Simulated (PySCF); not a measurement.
BeF (SMILES [Be+][F]), charge +1, singlet, geometry from GFN2-xTB (such geometries of metal compounds can be far from the true shape). Base run: PBE/def2-SVP in PySCF.

Geometry (Å):
```xyz
2

Be     0.0000     0.0000    -0.9094
F      0.0000     0.0000     0.4042
```
Charge +1, spin multiplicity 1.
All else is at PySCF's defaults.

Each row names what was changed in the base input (with any setting that the change needs).

| change | basis functions | E (Eh) | HOMO (eV) | HOMO-LUMO gap (eV) |
|---|---|---|---|---|
| base | 23 | -114.03604 | -17.61 | 5.28 |
| basis = cc-pVDZ-DK; relativity = spin-free X2C; nucleus = Gaussian (with mol.nucmod = 'G') | 28 | -114.22806 | -17.56 | 5.43 |
| basis = ANO-RCC-VDZP; relativity = spin-free X2C | 28 | -114.25893 | -17.58 | 5.40 |
| basis = cc-pVDZ-DK; relativity = spin-free X2C | 28 | -114.22808 | -17.56 | 5.43 |
| basis = ANO-RCC-VDZP; relativity = none | 28 | -114.15705 | -17.59 | 5.41 |
| basis = cc-pVDZ-DK; relativity = none | 28 | -114.13039 | -17.57 | 5.44 |
| basis = ANO-RCC-VDZP; relativity = spin-free X2C; nucleus = Gaussian (with mol.nucmod = 'G') | 28 | -114.25890 | -17.58 | 5.40 |
| basis = jorge-DZP-DKH; relativity = spin-free X2C; nucleus = Gaussian (with mol.nucmod = 'G') | 30 | -114.23696 | -17.68 | 5.39 |
| basis = jorge-DZP-DKH; relativity = spin-free X2C | 30 | -114.23699 | -17.68 | 5.39 |
| basis = jorge-DZP-DKH; relativity = none | 30 | -114.14101 | -17.69 | 5.40 |

Absolute energies of different levels of theory aren't comparable as measures of quality.

Basis sets contracted for a relativistic Hamiltonian are a mismatch without it, so the rows without relativity aren't non-relativistic limits. No row has spin-orbit coupling; sets with core potentials leave out the core electrons.
